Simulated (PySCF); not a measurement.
Gas-phase reaction: SnH₂Cl₂ + Cl₂ = SnCl₂ + 2 HCl

Computed with PySCF and rigid-rotor harmonic-oscillator thermochemistry at 1 bar. † marks an energy on the PBE0/def2-TZVP geometry and frequencies. MP2 and CCSD(T) freeze the core. All species are closed-shell singlets. B3LYP is the form with VWN-RPA correlation. Sn: scalar-relativistic def2 core potential, no spin-orbit coupling. SnH₂Cl₂: computed as isolated molecules; such fragments, hydroxides, amides, oligomers or adducts are transient or little studied in the gas. MP2 isn't extrapolated to the basis-set limit. CCSD(T) isn't extrapolated to the basis-set limit.

| level | ΔH°(298 K), kJ |
|---|---|
| B3LYP/def2-TZVP† | -231 |
| CCSD(T)/def2-TZVPP† | -215 |
| HF/def2-TZVP† | (withheld) |
| MP2/def2-SVP† | -226 |
| MP2/def2-TZVPP† | (withheld) |
| PBE0/def2-QZVP† | (withheld) |
| PBE0/def2-SVP† | (withheld) |
| LDA/def2-TZVP† | -187 |

Question: Fill in the missing entries.

Answer: 
- HF/def2-TZVP†, ΔH°(298 K), kJ: -219
- MP2/def2-TZVPP†, ΔH°(298 K), kJ: -232
- PBE0/def2-QZVP†, ΔH°(298 K), kJ: -213
- PBE0/def2-SVP†, ΔH°(298 K), kJ: -224
